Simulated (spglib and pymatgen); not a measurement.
A powder of ZrScFe4 is cubic.

Simulated powder pattern, Co Kα, λ = 1.79026 Å (kinematic, ideal powder, no thermal factors, no anomalous dispersion; the 18 strongest lines at most, above 1 %, up to 2θ = 90°):

| 2θ (°) | I/Imax (%) |
|---|---|
| 25.35 | 6.6 |
| 29.36 | 5.1 |
| 42.00 | 33 |
| 49.70 | 100 |
| 52.07 | 35 |
| 60.90 | 2.6 |
| 67.05 | 1.5 |
| 69.03 | 2.0 |
| 76.73 | 11 |
| 82.35 | 30 |

Index the lines and give the lattice centring and cell parameters.

With 1/d² = (h² + k² + l²)/a², the values of sin²θ stand in the ratios 3 : 4 : 8 : 11 : 12 : 16 : 19 : 20 : 24 : 27. Centring F, a = 7.0649 Å, b = 7.0649 Å, c = 7.0649 Å, α = 90.00°, β = 90.00°, γ = 90.00°. Lines: 25.35° (111), 29.36° (200), 42.00° (220), 49.70° (311), 52.07° (222), 60.90° (400), 67.05° (331), 69.03° (420), 76.73° (422), 82.35° (511)+(333). The structure behind the pattern has space group F-43m (No. 216); the lines alone need not fix it.

The structure is the DFT-relaxed one (GGA, GGA+U or r2SCAN) of Materials Project entry mp-1215207. Analysis: spglib and pymatgen, 0.01 Å.
